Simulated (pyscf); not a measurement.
silane (SiH₄) + •H₂C–SiH₃ → H₃Si–CH₂–SiH₃ + H atom (H•), a substitution at Si (doublet surface; H–Si broken, C–Si formed). Structures and frequencies: ωB97X-D3(BJ)/def2-SVP in PySCF. Energies in kcal/mol from the separated reactants.

AM1 to PM7: differences of heats of formation from MOPAC, which are fitted to 298 K values and so differ in kind from electronic energies by zero-point and thermal terms. Open shells are spin-unrestricted. 

Problem. In single points PM6 puts the saddle at 16.7 kcal/mol and the reaction energy at +3.8 kcal/mol. Should these be trusted to within a few kcal/mol? Compare with ωB97M-D3(BJ)/def2-TZVP.

Solution. ωB97M-D3(BJ)/def2-TZVP gives ΔE‡ = 16.8 kcal/mol and ΔE = +4.8 kcal/mol. PM6 lies 0.1 kcal/mol under it in the barrier and 1.0 kcal/mol under it in the reaction energy, so on this step it holds to within 3.0 kcal/mol. ωB97M-D3(BJ)/def2-TZVP has limits of its own. •H₂C–SiH₃ lies 10.6 kcal/mol over its isomer H₃C–SiH₂• (electronic energy, ωB97M-D3(BJ)/def2-TZVP). This is the saddle that the search found; another between the same sides may lie lower. The angle at the attacked Si is 174°.
